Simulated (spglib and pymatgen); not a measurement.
```cif
data_O16P4V4
_chemical_formula_sum 'V4 P4 O16'
_space_group_name_H-M_alt 'Cmcm'
_space_group_IT_number 63
_space_group_name_Hall '-C 2c 2'
_cell_length_a 5.22171
_cell_length_b 7.79092
_cell_length_c 6.33946
_cell_angle_alpha 90.000
_cell_angle_beta 90.000
_cell_angle_gamma 90.000
loop_
_space_group_symop_operation_xyz
  'x, y, z'
  '-x, -y, -z'
  '-x, -y, z+1/2'
  'x, y, -z+1/2'
  'x, -y, -z'
  '-x, y, z'
  '-x, y, -z+1/2'
  'x, -y, z+1/2'
  'x+1/2, y+1/2, z'
  '-x+1/2, -y+1/2, -z'
  '-x+1/2, -y+1/2, z+1/2'
  'x+1/2, y+1/2, -z+1/2'
  'x+1/2, -y+1/2, -z'
  '-x+1/2, y+1/2, z'
  '-x+1/2, y+1/2, -z+1/2'
  'x+1/2, -y+1/2, z+1/2'
loop_
_atom_site_label
_atom_site_type_symbol
_atom_site_symmetry_multiplicity
_atom_site_Wyckoff_symbol
_atom_site_fract_x
_atom_site_fract_y
_atom_site_fract_z
_atom_site_occupancy
V1 V 4 b 0.00000 0.50000 0.00000 1
P1 P 4 c 0.00000 0.14913 0.75000 1
O1 O 8 g 0.25566 0.46598 0.25000 1
O2 O 8 f 0.00000 0.74438 0.04985 1
```

Task: Describe the stacking of atomic layers parallel to (100) and the surface mesh of an ideal cut.

Result: Surface mesh 6.339 Å × 7.791 Å, angle 90.0°, area 49.39 Å². The stacking repeats (up to a lateral shift) every 2.611 Å. Layers (atoms within 0.1 Å grouped), per mesh:

```json
[
 {"layer": "1", "height (Å)": "0.03", "atoms": "O4", "gap to next (Å)": "1.31"},
 {"layer": "2", "height (Å)": "1.33", "atoms": "O4 P2 V2", "gap to next (Å)": "1.31"}
]
```

Coordinates from mp-18835 of the Materials Project (computed, not measured). By spglib and pymatgen, symprec 0.01 Å.
